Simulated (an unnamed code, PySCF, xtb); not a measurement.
Dissociation curve of NaH, singlet.

Levels of theory: RHF/STO-3G = restricted Hartree-Fock/STO-3G in PySCF 2.14.0; GFN1-xTB (xtb); UKS-PBE = unrestricted PBE/aug-cc-pVQZ (unnamed code).

Total energies in hartree (comparable only within one method and basis):

```
R / Å  RHF/STO-3G  GFN1-xTB     UKS-PBE
-----  ----------  --------  ----------
1.41   -160.29230  -0.80036  -162.70000
1.53   -160.31036  -0.81084  -162.71862
1.64   -160.31564  -0.81470  -162.72871
1.70   -160.31507  -0.81544  -162.73212
1.76   -160.31255  -0.81552  -162.73435
1.82   -160.30841  -0.81511  -162.73563
1.89   -160.30191  -0.81411  -162.73613
1.93   -160.29752  -0.81333  -162.73602
1.98   -160.29148  -0.81216  -162.73555
2.07   -160.27940  -0.80955  -162.73394
2.22   -160.25710  -0.80396  -162.72969
2.37   -160.23386  -0.79737  -162.72425
2.53   -160.20964  -0.78979  -162.71783
2.85   -160.16667  -0.77346  -162.70474
3.13   -160.13689  -0.75794  -162.69465
3.45   -160.11139  -0.73934  -162.68605
3.78   -160.09254  -0.72007  -162.67976
4.19   -160.07614  -0.69736  -162.67456
4.63   -160.06374  -0.67600  -162.67112
5.15   -160.05307  -0.65627  -162.66882
5.66   -160.04507  -0.64297  -162.66822
6.69   -160.03314         —  -162.66818
7.53   -160.02599         —  -162.66818
```

A dash means that the run gave no value there, or that the column was ended at a point which the program doubted or which failed a test of continuity chosen for this set; such a test can also cut sound points.

The restricted form behind RHF/STO-3G keeps the bonding electrons paired and can't separate into open-shell fragments. The unrestricted determinant behind UKS-PBE is spin-contaminated at 3.13 to 7.53 Å (<S²> up to 1.0, against 0.00 for a pure singlet).
